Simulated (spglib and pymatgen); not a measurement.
Simulated powder pattern, Fe Kα, λ = 1.93735 Å (kinematic, ideal powder, no thermal factors, no anomalous dispersion; the 14 strongest lines at most, above 1 %, up to 2θ = 90°):

| 2θ (°) | I/Imax (%) |
|---|---|
| 13.61 | 16 |
| 32.76 | 23 |
| 35.62 | 97 |
| 41.65 | 37 |
| 41.85 | 32 |
| 43.23 | 100 |
| 47.01 | 79 |
| 64.59 | 41 |
| 64.73 | 18 |
| 68.67 | 26 |
| 79.83 | 21 |
| 83.63 | 21 |
| 84.70 | 32 |
| 85.93 | 11 |

### Question
To which candidate does the pattern belong?
A) Sr2SnO4, I4/mmm (No. 139), a = b = 4.0642 Å, c = 12.6371 Å, α = β = γ = 90.00°
B) Sr4As2O, I4/mmm (No. 139), a = b = 4.8578 Å, c = 16.3489 Å, α = β = γ = 90.00°
C) SrVO3, Pm-3m (No. 221), a = b = c = 3.9009 Å, α = β = γ = 90.00°
D) Sr3AsN, Pm-3m (No. 221), a = b = c = 5.0957 Å, α = β = γ = 90.00°

### Answer
B, Sr4As2O, I4/mmm (No. 139), a = b = 4.8578 Å, c = 16.3489 Å, α = β = γ = 90.00°

Other candidates: Sr2SnO4, DFT-relaxed, Materials Project mp-3376; SrVO3, DFT-relaxed, Materials Project mp-18717; Sr3AsN, DFT-relaxed, Materials Project mp-1013555.

Structure: Materials Project mp-8299, relaxed with DFT. (spglib and pymatgen; tolerance 0.01 Å.)
